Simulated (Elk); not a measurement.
## Input and output of a self-consistent single point for BiO₂ (Fm-3m, 3 atoms in the cell) (Elk)

Method: PBEsol, all-electron FP-LAPW, Elk's shipped species files, APW+lo basis with extra local orbitals (Elk).

This input was run:

```
tasks
  0

xctype
  22

tforce
  .true.

rgkmax
  8.0

gmaxvr
  18.0

lmaxapw
  10

lmaxo
  8

nxlo
  2

lorbcnd
  .true.

lradstp
  2

nrmtscf
  2.0

rmtscf
  0.92

lmaxi
  4

stype
  1

swidth
  0.00999582

maxscl
  100

scale
  7.364529618

avec
    0.0000000000    0.7071067812    0.7071067812
    0.7071067812    0.0000000000    0.7071067812
    0.7071067812    0.7071067812    0.0000000000

sppath
  './'

atoms
  2
  'Bi.in'
  1
  0.0000000000  0.0000000000  0.0000000000    0.0 0.0 0.0
  'O.in'
  2
  0.7500000000  0.7500000000  0.7500000000    0.0 0.0 0.0
  0.2500000000  0.2500000000  0.2500000000    0.0 0.0 0.0

ngridk
  8 8 8

vkloff
  0.5 0.5 0.5
```

Log, with long lists cut:

```
│ Elk code version 10.2.4 │

All units are atomic (Hartree, Bohr, etc.)

│ Ground-state run starting from atomic densities │

Lattice vectors :
   0.000000000       5.207508833       5.207508833
   5.207508833       0.000000000       5.207508833
   5.207508833       5.207508833       0.000000000

Unit cell volume      :    282.4359931
Brillouin zone volume :   0.8782528414

Muffin-tin inner radius fraction :   0.1000000000E-01

Nuclei treated as point charges

Species :    1 (Bi)
 parameters loaded from : Bi.in
 name : bismuth
 nuclear charge    :   -83.00000000
 electronic charge :    83.00000000
 atomic mass :    380947.9282
 muffin-tin radius :    2.576000000
 number of radial points in muffin-tin :   1399
 atomic positions (lattice), magnetic fields (Cartesian) :
   1 :   0.00000000  0.00000000  0.00000000    0.00000000  0.00000000  0.00000000

Species :    2 (O)
 parameters loaded from : O.in
 name : oxygen
 nuclear charge    :   -8.000000000
 electronic charge :    8.000000000
 atomic mass :    29165.12202
 muffin-tin radius :    1.656000000
 number of radial points in muffin-tin :    599
 atomic positions (lattice), magnetic fields (Cartesian) :
   1 :  -0.25000000 -0.25000000 -0.25000000    0.00000000  0.00000000  0.00000000
   2 :   0.25000000  0.25000000  0.25000000    0.00000000  0.00000000  0.00000000

Total number of atoms per unit cell :    3

Spin treatment :
 spin-unpolarised

Number of Bravais lattice symmetries :   48
Number of crystal symmetries         :   48
Crystal has inversion symmetry
Real symmetric eigensolver will be used

k-point grid :      8     8     8
k-point offset :   0.5000000000      0.5000000000      0.5000000000
k-point set is reduced with full crystal symmetry group
Total number of k-points :       60

Muffin-tin radius times maximum |G+k| :    8.000000000
 using average radius
Maximum |G+k| for APW functions       :    4.076086957
   [... lines left out ...]
 potential will be trimmed for |G| > 2 gkmax
Constant for pseudocharge density :   12
Radial integration step length :    2

G-vector grid sizes :     45    45    45
Number of G-vectors :    27725

Maximum angular momentum used for
 APW functions                      :   10
 outer part of muffin-tin           :    8
 inner part of muffin-tin           :    4

Total nuclear charge    :   -99.00000000
Total core charge       :    72.00000000
Total valence charge    :    27.00000000
Total excess charge     :    0.000000000
Total electronic charge :    99.00000000

Effective Wigner radius, rₛ :   0.8798299587

Number of empty states         :   12
Total number of valence states :   26
Total number of core states    :   72

Conduction state local-orbitals added automatically
Total number of local-orbitals :  308

Exchange-correlation functional :     22     0     0
 PBEsol, Phys. Rev. Lett. 100, 136406 (2008)
 gradient requirement :    1
 generalised gradient approximation (GGA)

Smearing type :    1
 Methfessel-Paxton order 1, Phys. Rev. B 40, 3616 (1989)
Smearing width :   0.9995820000E-02
Effective electronic temperature (K) :    3156.430308

Mixing type :    3
 Broyden mixing, J. Phys. A: Math. Gen. 17, L317 (1984)

Kohn-Sham potential initialised from atomic data
│ Self-consistent loop started │
│ Loop number : 1 │
 total energy                :     -21727.0412250
│ Loop number : 2 │
 total energy                :     -21727.3355415
RMS change in Kohn-Sham potential (target) :   0.8053044302     (  0.1000000000E-05)
Absolute change in total energy (target)   :   0.2943164951     (  0.1000000000E-03)
│ Loop number : 3 │
 total energy                :     -21726.9702554
RMS change in Kohn-Sham potential (target) :   0.7862799048     (  0.1000000000E-05)
Absolute change in total energy (target)   :   0.2917069931     (  0.1000000000E-03)
│ Loop number : 4 │
 total energy                :     -21726.6485225
RMS change in Kohn-Sham potential (target) :   0.3495354288     (  0.1000000000E-05)
Absolute change in total energy (target)   :   0.3946596552     (  0.1000000000E-03)
│ Loop number : 5 │
 total energy                :     -21725.7368374
RMS change in Kohn-Sham potential (target) :   0.4099317367     (  0.1000000000E-05)
Absolute change in total energy (target)   :    1.010350071     (  0.1000000000E-03)
   [... lines left out ...]
Absolute change in total energy (target)   :   0.5042023651E-02 (  0.1000000000E-03)
│ Loop number : 16 │
 total energy                :     -21725.8502293
RMS change in Kohn-Sham potential (target) :   0.8001817077E-06 (  0.1000000000E-05)
Absolute change in total energy (target)   :   0.1721718825E-02 (  0.1000000000E-03)
│ Loop number : 17 │
 total energy                :     -21725.8503034
RMS change in Kohn-Sham potential (target) :   0.4772377092E-06 (  0.1000000000E-05)
Absolute change in total energy (target)   :   0.5045436301E-03 (  0.1000000000E-03)
│ Loop number : 18 │
 total energy                :     -21725.8503279
RMS change in Kohn-Sham potential (target) :   0.1954087096E-06 (  0.1000000000E-05)
Absolute change in total energy (target)   :   0.1506902663E-03 (  0.1000000000E-03)
│ Loop number : 19 │
 total energy                :     -21725.8503296
RMS change in Kohn-Sham potential (target) :   0.6383146809E-07 (  0.1000000000E-05)
Absolute change in total energy (target)   :   0.3935459608E-04 (  0.1000000000E-03)
Convergence targets achieved

│ Loop number : 20 │

Energies :
 Fermi                       :     0.248729964867
 sum of eigenvalues          :     -13441.0850036
 electron kinetic            :      25386.4174422
 core electron kinetic       :      25204.4711409
 Coulomb                     :     -46702.7436926
 Coulomb potential           :     -38288.2836251
 nuclear-nuclear             :     -1420.62313467
 electron-nuclear            :     -52275.9574907
 Hartree                     :      6993.83693278
 Madelung                    :     -27558.6018800
 xc potential                :     -539.218820672
 exchange                    :     -403.145491645
 correlation                 :     -6.37859186027
 total energy                :     -21725.8503339

Density of states at Fermi energy :    60.72942986
 (states/Hartree/unit cell)

Estimated indirect band gap :   0.1945811656E-02
 from k-point     24 to k-point     46
Estimated direct band gap   :   0.2940579710E-01
 at k-point     46

Charges :
 core                        :    72.00000000
 valence                     :    27.00000000
 interstitial                :    4.158918131
 muffin-tins (core leakage)
  species :    1 (Bi)
   atom    1                 :    80.42138665     (  0.2038012218E-02)
  species :    2 (O)
   atom    1                 :    7.209847611     (  0.5941080050E-07)
   atom    2                 :    7.209847611     (  0.5941080050E-07)
 total in muffin-tins        :    94.84108187
 total calculated charge     :    98.99845657
 total charge                :    99.00000000
 error                       :   0.1543427524E-02

│ Self-consistent loop stopped │

Forces :
 species :    1 (Bi)
  atom :    1
   Hellmann-Feynman          :    -0.00000000    0.00000000   -0.00000000
   IBS                       :     0.00000000   -0.00000000    0.00000000
   total force               :     0.00000000    0.00000000   -0.00000000
   total magnitude           :     0.00000000
 species :    2 (O)
  atom :    1
   Hellmann-Feynman          :     0.00000000   -0.00000000    0.00000000
   IBS                       :    -0.00000000    0.00000000    0.00000000
   total force               :     0.00000000   -0.00000000    0.00000000
   total magnitude           :     0.00000000
  atom :    2
   Hellmann-Feynman          :    -0.00000000    0.00000000    0.00000000
   IBS                       :     0.00000000   -0.00000000   -0.00000000
   total force               :    -0.00000000    0.00000000   -0.00000000
   total magnitude           :     0.00000000
```

The run converged in 20 iterations. The count includes the last loop, which Elk runs after its targets are met.

The starting cell comes from a database of computed structures (which also holds hypothetical and non-ambient phases and stackings), without a prior relaxation at this level. Spin-orbit coupling is off. Values depend on the basis (sphere radii, cutoffs, local orbitals), which need not be converged. The run gives no clean gap (levels at the Fermi energy touch, overlap or are partly filled at this smearing), which alone does not show that the compound is a metal. The log's line on a gap gives a spacing of levels on this mesh, which the program prints for metals too.

Cost on one core of a shared machine: roughly 4 min.
